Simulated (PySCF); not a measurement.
Gas-phase reaction: 4 TiCl₃NH₂ ⇌ Ti(NH₂)₄ + 3 TiCl₄

Computed with PySCF and rigid-rotor harmonic-oscillator thermochemistry at 1 bar. † marks an energy on the PBE0/def2-TZVP geometry and frequencies; other levels use their own. All species are closed-shell singlets. B3LYP is the form with VWN-RPA correlation. TiCl₃NH₂, Ti(NH₂)₄: computed as isolated molecules; such fragments, hydroxides, amides, oligomers or adducts are transient or little studied in the gas. The harmonic model lacks anharmonicity and excited electronic states, which grow with temperature; levels with a mode under 35 cm⁻¹ are left out. Soft modes under 120 cm⁻¹ make the harmonic entropy rough for TiCl₃NH₂, TiCl₄.

ΔH° and ΔS° at 298 K: B3LYP/def2-TZVP† 70 kJ, -116 J/K; BLYP/def2-TZVP† 60 kJ, -116 J/K; PBE/def2-SVP 82 kJ, -108 J/K; PBE/def2-TZVP† 61 kJ, -116 J/K.

With the heat capacities included, give log10 K (1 bar) at 500, 1000, 1400, 1600, 2500 K from B3LYP/def2-TZVP†, BLYP/def2-TZVP†, PBE/def2-SVP, PBE/def2-TZVP†.


```tsv
T (K)	B3LYP/def2-TZVP†	BLYP/def2-TZVP†	PBE/def2-SVP	PBE/def2-TZVP†
500	-13.4	-12.3	-14.2	-12.5
1000	-9.7	-9.2	-9.9	-9.3
1400	-8.7	-8.3	-8.7	-8.4
1600	-8.4	-8.0	-8.3	-8.1
2500	-7.6	-7.3	-7.4	-7.4
```
